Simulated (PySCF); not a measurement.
Gas-phase reaction: 3 CH2CHF ⇌ C2H5F + 2 HF + C4H2

Computed with PySCF (xtb for GFN2) and rigid-rotor harmonic-oscillator thermochemistry at 1 bar. † marks an energy on the PBE0/def2-TZVP geometry and frequencies; other levels use their own. CCSD(T) freezes the core. 6-31G* has spherical d functions here. All species are closed-shell singlets. B3LYP is the form with VWN-RPA correlation. CCSD(T) isn't extrapolated to the basis-set limit.

```csv
level,"ΔH°(298 K), kJ"
B3LYP/def2-TZVP†,108
BLYP/def2-TZVP†,101
CCSD(T)/def2-SVP†,108
GFN2-xTB,?
HF/6-31G*,163
HF/def2-TZVP†,111
M06-2X/def2-TZVP†,?
PBE/def2-SVP,?
PBE0/def2-QZVP†,?
PBE0/def2-TZVP,121
```

Problem. Some entries are withheld; supply them.

Solution. 
- GFN2-xTB, ΔH°(298 K), kJ: 172
- M06-2X/def2-TZVP†, ΔH°(298 K), kJ: 100
- PBE/def2-SVP, ΔH°(298 K), kJ: 182
- PBE0/def2-QZVP†, ΔH°(298 K), kJ: 108
